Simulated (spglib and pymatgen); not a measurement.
# Li₂GaCu₃ in R-3m

```cif
data_Cu9Ga3Li6
_chemical_formula_sum 'Li6 Ga3 Cu9'
_space_group_name_H-M_alt 'R-3m :H'
_space_group_IT_number 166
_space_group_name_Hall '-R 3 2"'
_cell_length_a 4.92765
_cell_length_b 4.92765
_cell_length_c 11.84657
_cell_angle_alpha 90.000
_cell_angle_beta 90.000
_cell_angle_gamma 120.000
loop_
_atom_site_label
_atom_site_type_symbol
_atom_site_symmetry_multiplicity
_atom_site_Wyckoff_symbol
_atom_site_fract_x
_atom_site_fract_y
_atom_site_fract_z
_atom_site_occupancy
Li1 Li 6 c 0.00000 0.00000 0.37522 1
Ga1 Ga 3 a 0.00000 0.00000 0.00000 1
Cu1 Cu 9 d 0.50000 0.50000 0.50000 1
```

### Question
Decompose the zone-centre vibrations into irreducible representations and say which are IR or Raman active.

### Answer
Point group -3m, 6 atoms in the primitive cell, 18 modes. Γ = A1g + Eg + A1u + 4A2u + 5Eu. Acoustic: A2u + Eu. IR active: 3A2u + 4Eu. Raman active: A1g + Eg. Silent: A1u. (Labels as in phonopy's character tables, standard setting.)

The structure is the DFT-relaxed one (GGA, GGA+U or r2SCAN) of Materials Project entry mp-1222673. Analysis: spglib and pymatgen, 0.01 Å.
